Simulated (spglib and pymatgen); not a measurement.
Simulated powder pattern, Cu Kα1, λ = 1.54056 Å (kinematic, ideal powder, no thermal factors, no anomalous dispersion; the 14 strongest lines at most, above 1 %, up to 2θ = 90°):

```tsv
2θ (°)	I/Imax (%)
33.70	23
37.26	100
38.35	64
38.39	43
40.52	17
40.55	15
40.56	49
41.60	81
44.59	32
44.62	15
46.52	33
46.56	28
59.50	14
78.02	17
```

Q: Which structure gives this pattern?
A) TiS2, P-3m1 (No. 164), a = b = 3.4205 Å, c = 20.1829 Å, α = β = 90.00°, γ = 120.00°
B) NdP2, P2₁/c (No. 14), a = 4.0379 Å, b = 6.5869 Å, c = 10.1448 Å, α = γ = 90.00°, β = 105.37°
C) Ti3P, P4₂/n, origin choice 1 (No. 86), a = b = 9.9387 Å, c = 4.9752 Å, α = β = γ = 90.00°
D) Zn3P2, P4₂/nmc, origin choice 1 (No. 137), a = b = 8.0364 Å, c = 11.3200 Å, α = β = γ = 90.00°

A: C, Ti3P, P4₂/n, origin choice 1 (No. 86), a = b = 9.9387 Å, c = 4.9752 Å, α = β = γ = 90.00°

Other candidates: TiS2, DFT-relaxed, Materials Project mp-1101258; NdP2, DFT-relaxed, Materials Project mp-1209849; Zn3P2, DFT-relaxed, Materials Project mp-2071.

Coordinates from mp-31214 of the Materials Project (computed, not measured). Analysis: spglib and pymatgen, 0.01 Å.
